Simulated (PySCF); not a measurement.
Gas-phase reaction: 3 N2 + 4 SiH3 = 2 SiH2(NH2)2 + 2 SiN

Computed with PySCF and rigid-rotor harmonic-oscillator thermochemistry at 1 bar. † marks an energy on the PBE0/def2-TZVP geometry and frequencies; other levels use their own. 6-31G* has spherical d functions here. Open shells (unrestricted): SiH3 (multiplicity 2), SiN (multiplicity 2); the rest are closed-shell singlets. B3LYP is the form with VWN-RPA correlation. No R ln 2 is added for the mirror-image form of SiH2(NH2)2. SiH2(NH2)2: computed as isolated molecules; such fragments, hydroxides, amides, oligomers or adducts are transient or little studied in the gas. The harmonic model lacks anharmonicity and excited electronic states, which grow with temperature; levels with a mode under 35 cm⁻¹ are left out. Internal rotation in SiH2(NH2)2 is treated as a harmonic vibration of one conformer, which makes the entropy rough.

ΔH° and ΔS° at 298 K: B3LYP/6-31G* 2 kJ, -433 J/K; BLYP/def2-TZVP† -69 kJ, -430 J/K; PBE0/def2-QZVP† -128 kJ, -430 J/K.

Question: With the heat capacities included, give log10 K (1 bar) at 600, 800, 1600, 1800, 2000 K from B3LYP/6-31G*, BLYP/def2-TZVP†, PBE0/def2-QZVP†.

Answer: 
| T (K) | B3LYP/6-31G* | BLYP/def2-TZVP† | PBE0/def2-QZVP† |
|---|---|---|---|
| 600 | -22.8 | -16.5 | -11.3 |
| 800 | -22.7 | -17.9 | -14.0 |
| 1600 | -22.2 | -19.7 | -17.7 |
| 1800 | -22.1 | -19.8 | -18.1 |
| 2000 | -22.0 | -19.9 | -18.4 |
